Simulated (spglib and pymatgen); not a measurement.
```cif
data_CHo2N2O2
_chemical_formula_sum 'Ho2 C1 N2 O2'
_space_group_name_H-M_alt 'P-3m1'
_space_group_IT_number 164
_space_group_name_Hall '-P 3 2"'
_cell_length_a 3.71291
_cell_length_b 3.71291
_cell_length_c 8.18097
_cell_angle_alpha 90.000
_cell_angle_beta 90.000
_cell_angle_gamma 120.000
loop_
_atom_site_label
_atom_site_type_symbol
_atom_site_symmetry_multiplicity
_atom_site_Wyckoff_symbol
_atom_site_fract_x
_atom_site_fract_y
_atom_site_fract_z
_atom_site_occupancy
Ho1 Ho 2 d 0.66667 0.33333 0.17657 1
C1 C 1 b 0.00000 0.00000 0.50000 1
N1 N 2 c 0.00000 0.00000 0.34890 1
O1 O 2 d 0.33333 0.66667 0.10280 1
```

### Question
Do the factor-group analysis of the Γ-point phonons.

### Answer
Point group -3m, 7 atoms in the primitive cell, 21 modes. Γ = 3A1g + 3Eg + 4A2u + 4Eu. Acoustic: A2u + Eu. IR active: 3A2u + 3Eu. Raman active: 3A1g + 3Eg. Silent: none. (Labels as in phonopy's character tables, standard setting.)

Structure: Materials Project mp-20374, relaxed with DFT. Analysis: spglib and pymatgen, 0.01 Å.
